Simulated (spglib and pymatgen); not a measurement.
## Tl(NiS)$_{2}$ in I4/mmm

Space group I4/mmm (No. 139); a = b = 3.7964 Å, c = 12.6959 Å, α = β = γ = 90.00°

```json
[
 {"atom": "Tl", "site": "2a", "symmetry": "4/mmm", "x": "0.0000", "y": "0.0000", "z": "0.0000"},
 {"atom": "Ni", "site": "4d", "symmetry": "-4m2", "x": "0.0000", "y": "0.5000", "z": "0.2500"},
 {"atom": "S", "site": "4e", "symmetry": "4mm", "x": "0.0000", "y": "0.0000", "z": "0.3447"}
]
```

Problem. How many optical modes are there at Γ, of which symmetry, and which show in IR and Raman spectra?

Solution. Point group 4/mmm, 5 atoms in the primitive cell, 15 modes. Γ = A1g + B1g + 2Eg + 3A2u + 3Eu. Acoustic: A2u + Eu. IR active: 2A2u + 2Eu. Raman active: A1g + B1g + 2Eg. Silent: none. (Labels as in phonopy's character tables, standard setting.)

The structure is the DFT-relaxed one (GGA, GGA+U or r2SCAN) of Materials Project entry mp-559492. Worked out with spglib and pymatgen to 0.01 Å.
